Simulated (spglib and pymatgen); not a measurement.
```cif
data_Bi4Cl24Cs8K4
_chemical_formula_sum 'K4 Cs8 Bi4 Cl24'
_space_group_name_H-M_alt 'Fm-3m'
_space_group_IT_number 225
_space_group_name_Hall '-F 4 2 3'
_cell_length_a 11.49453
_cell_length_b 11.49453
_cell_length_c 11.49453
_cell_angle_alpha 90.000
_cell_angle_beta 90.000
_cell_angle_gamma 90.000
loop_
_atom_site_label
_atom_site_type_symbol
_atom_site_symmetry_multiplicity
_atom_site_Wyckoff_symbol
_atom_site_fract_x
_atom_site_fract_y
_atom_site_fract_z
_atom_site_occupancy
K1 K 4 b 0.50000 0.50000 0.50000 1
Cs1 Cs 8 c 0.25000 0.25000 0.25000 1
Bi1 Bi 4 a 0.00000 0.00000 0.00000 1
Cl1 Cl 24 e 0.00000 0.00000 0.23670 1
```

Problem. With the formal charges Cs +1, K +1, Bi +3, Cl -1, give the electrostatic site potentials and the Ewald energy per formula unit.

Solution. Ewald energy -68.96 eV per Cs2KBiCl6 (-6654 kJ/mol). Potentials: K (4b) -9.97 V, Cs (8c) -6.74 V, Bi (4a) -21.22 V, Cl (24e) 8.47 V (zero of potential: the cell average). This is the point-charge term alone, without repulsion, polarisation or covalency.

Coordinates from mp-1111877 of the Materials Project (computed, not measured). By spglib and pymatgen, symprec 0.01 Å.
